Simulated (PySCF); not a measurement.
Gas-phase reaction: 5 C4H8 (isobutene) → 4 C3H4 (propyne) + 4 C2H6

Computed with PySCF and rigid-rotor harmonic-oscillator thermochemistry at 1 bar. The comparison is the NASA 1993 polynomial table, which mixes measured and estimated data. † marks an energy on the PBE0/def2-TZVP geometry and frequencies. All species are closed-shell singlets.

BLYP/def2-TZVP† gives ΔH°(298 K) = 393.9 kJ.

Problem. What does ωB97X-V/def2-TZVP† give, and where does the table lie?

Solution. ωB97X-V/def2-TZVP†: 527.0 kJ. Table: 488.1 kJ.
